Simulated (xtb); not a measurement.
C2H3O2 (SMILES O=CC=[OH+]), charge +1, singlet, at a GFN2-xTB geometry. Base run: GFN2-xTB (xtb 6.7.1).

Here is a job for xtb.
```
$ xtb mol.xyz --gfn 2 --chrg 1 --uhf 0 --json

# file mol.xyz
7

C     -0.04396386     0.69544035     0.00935354
C     -0.06464198    -0.82995851    -0.02787455
O      0.95492356     1.40616129     0.09362745
H     -1.02152515     1.20407087    -0.04387263
O     -1.09460501    -1.41727701    -0.09392788
H      0.92972043    -1.30803517     0.01232143
H      1.86089146     0.99999905     0.14508080
```

Variants of this job, named by their change:

```
change                        ΔE vs base (kcal/mol)  SCF cycles
----------------------------  ---------------------  ----------
base                                          0.000          11
charge = 2; multiplicity = 2                  505.0          10
charge = 2; multiplicity = 4                  595.4          12
charge = 0; multiplicity = 2                 -297.8          10
charge = 1; multiplicity = 3                  37.93          11
charge = 1; multiplicity = 5                  219.5          12
charge = 3; multiplicity = 1                 1183.4          12
```

All states are at the same geometry, so the differences are vertical. In GFN-xTB differences between charges lack an empirical shift and aren't ionisation energies, and spin states lack spin polarisation.
